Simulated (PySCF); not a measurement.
Gas-phase reaction: 5 (CH3)2SiH2 → 5 SiH4 + 2 C3H4 (allene) + 2 C2H6

Computed with PySCF (xtb for GFN2) and rigid-rotor harmonic-oscillator thermochemistry at 1 bar. † marks an energy on the PBE0/def2-TZVP geometry and frequencies; other levels use their own. CCSD(T) freezes the core. 6-31G* has spherical d functions here. All species are closed-shell singlets. CCSD(T) isn't extrapolated to the basis-set limit; its ΔH°(298 K) is 693.6 kJ in def2-SVP and 782.7 kJ in def2-TZVPP. The harmonic model lacks anharmonicity and excited electronic states, which grow with temperature; levels with a mode under 35 cm⁻¹ are left out. Internal rotation in (CH3)2SiH2, C2H6 is treated as a harmonic vibration of one conformer, which makes the entropy rough.

ΔH° and ΔS° at 298 K: CCSD(T)/def2-TZVPP† 783 kJ, 478 J/K; GFN2-xTB 265 kJ, 459 J/K; HF/6-31G* 688 kJ, 480 J/K; PBE/def2-SVP 744 kJ, 477 J/K.

Problem. With the heat capacities included, give log10 K (1 bar) at 500, 1000, 1800, 2000, 2500 K from CCSD(T)/def2-TZVPP†, GFN2-xTB, HF/6-31G*, PBE/def2-SVP.

Solution. 
```json
[
 {"T (K)": "500", "CCSD(T)/def2-TZVPP†": "-57.0", "GFN2-xTB": "-3.7", "HF/6-31G*": "-47.0", "PBE/def2-SVP": "-52.9"},
 {"T (K)": "1000", "CCSD(T)/def2-TZVPP†": "-17.0", "GFN2-xTB": "9.5", "HF/6-31G*": "-11.9", "PBE/def2-SVP": "-15.0"},
 {"T (K)": "1800", "CCSD(T)/def2-TZVPP†": "0.1", "GFN2-xTB": "14.8", "HF/6-31G*": "3.0", "PBE/def2-SVP": "1.2"},
 {"T (K)": "2000", "CCSD(T)/def2-TZVPP†": "2.1", "GFN2-xTB": "15.4", "HF/6-31G*": "4.8", "PBE/def2-SVP": "3.2"},
 {"T (K)": "2500", "CCSD(T)/def2-TZVPP†": "5.7", "GFN2-xTB": "16.3", "HF/6-31G*": "7.9", "PBE/def2-SVP": "6.6"}
]
```
